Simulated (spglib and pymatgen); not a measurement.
Y$_{5}$BiPd$_{2}$: one structure

An unreduced description of a crystal follows.

```
CELL_PARAMETERS angstrom
      7.83435     0.00000   -13.74448
      3.91718    -3.91718    -6.87224
     -7.83435     7.83435     0.00000
ATOMIC_POSITIONS crystal
  Bi 0.37702 0.70731 0.33572
  Bi 0.37702 0.70731 0.83572
  Pd 0.87702 0.20731 0.94810
  Pd 0.15226 0.65683 0.44810
  Pd 0.87702 0.20731 0.22334
  Pd 0.60178 0.75779 0.72334
  Y  0.87702 0.92667 0.59970
  Y  0.56842 0.10515 0.38034
  Y  0.87702 0.48795 0.88034
  Y  0.18562 0.87075 0.07174
  Y  0.87702 0.48795 0.57174
  Y  0.56842 0.54387 0.09970
  Y  0.87702 0.92667 0.29110
  Y  0.18562 0.30947 0.79110
  Y  0.37702 0.20731 0.08572
  Y  0.37702 0.20731 0.58572
```

Find the space group, the conventional cell and the occupied Wyckoff positions.

Tetragonal, point group 4/mmm, Pearson symbol tI32; the primitive cell holds 16 atoms. Sites, in one of the equivalent choices of origin:

Space group I4/mcm (No. 140); a = b = 7.834 Å, c = 13.744 Å, α = β = γ = 90.00°

```csv
atom,site,symmetry,x,y,z
Y,4c,4/m..,0.0000,0.0000,0.0000
Y,16l,..m,0.3457,0.1543,0.1403
Bi,4a,422,0.0000,0.0000,0.2500
Pd,8h,m.2m,0.1376,0.3624,0.0000
```

Coordinates from mp-1207753 of the Materials Project (computed, not measured). (spglib and pymatgen; tolerance 0.01 Å.)
